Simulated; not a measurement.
A geometry optimisation was started from the structure below. C4, start arrangement: tetrahedron.

```xyz
4

C      0.0000     0.0000     0.9182
C      0.8726     0.0000    -0.3061
C     -0.4363     0.7557    -0.3061
C     -0.4363    -0.7557    -0.3061
```
Charge 0, spin multiplicity 1.

Problem. Does this structure survive relaxation with PBE/def2-TZVP, restricted as run, and what comes out?

Solution. After 19 energy evaluations the energy has fallen by 696.0 kJ/mol and the atoms rearrange to a network that is planar, 5 bonds (2 C with 2 neighbours, 2 C with 3 neighbours). Against the start: No longer counted as bonds: C3–C4 (1.51 → 2.49 Å). The end point (D2h): minimum.

Final geometry:
```xyz
4

C     -0.4484    -0.0154     0.6046
C      0.4486     0.0154    -0.6043
C     -0.0286     1.2453     0.0104
C      0.0284    -1.2453    -0.0108
```

The multiplicity was held at 1; other spin states were not compared, and one may lie lower. Bonds are judged by distance (1.2 times the sum of covalent radii, 1.32 for bridging hydrogen, 1.5 where pieces are held stiffly; atoms across a flat four-ring of two O, N, S or halogen bridges, and doubly bridged s-block atoms, are not joined).
